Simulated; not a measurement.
C₃H₂F₃, SMILES [CH]=CC(F)(F)F, multiplicity 2.

Geometry: PBE0-D3(BJ)/def2-SVP. The isomer is the one that the SMILES or the coordinates give; other isomers of the formula were not compared.

Two levels are set side by side: PBE/def2-SVPD and PBE0/def2-SVPD. Energy differences of separate SCF runs at the same geometry; the states with an electron removed or added have multiplicity 1 and 1. Differences are taken from unrounded values.

| quantity | PBE |
|---|---|
| vertical ionisation energy (eV) | 10.20 |
| vertical electron affinity (eV) | 0.85 |

Q: These are the PBE values. What does PBE0 give? (Estimate from the structure and the level; the computed values follow.)

A: 
| quantity | PBE0 | PBE minus PBE0 |
|---|---|---|
| vertical ionisation energy (eV) | 10.52 | -0.32 |
| vertical electron affinity (eV) | 0.78 | 0.07 |
